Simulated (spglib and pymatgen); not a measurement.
A powder of Sr3Co2Cl2O5 is tetragonal.

Simulated powder pattern, Cu Kα1, λ = 1.54056 Å (kinematic, ideal powder, no thermal factors, no anomalous dispersion; the 18 strongest lines at most, above 1 %, up to 2θ = 90°):

```
2θ (°)  I/Imax (%)
------  ----------
7.31            42
14.66          9.2
29.13           10
31.92           61
34.44          100
39.15           20
45.00          6.3
45.77           37
53.03          5.6
54.51          4.9
56.23          4.9
58.52           41
63.25           11
66.13          7.1
66.73           11
72.61          8.2
75.89          9.6
77.31          8.9
```

Q: What lattice and cell parameters give these lines?

A: Centring I, a = 3.961 Å, b = 3.961 Å, c = 24.154 Å, α = 90.00°, β = 90.00°, γ = 90.00°. Lines: 7.31° (002), 14.66° (004), 29.13° (105), 31.92° (110), 34.44° (107), 39.15° (116), 45.00° (0 0 12), 45.77° (200), 53.03° (0 0 14), 54.51° (1 0 13), 56.23° (1 1 12), 58.52° (217), 63.25° (1 1 14), 66.13° (2 0 12), 66.73° (220), 72.61° (2 0 14), 75.89° (310), 77.31° (307). The structure behind the pattern has space group I4/mmm (No. 139); the lines alone need not fix it.

Structure: Materials Project mp-23593, relaxed with DFT. Analysis: spglib and pymatgen, 0.01 Å.
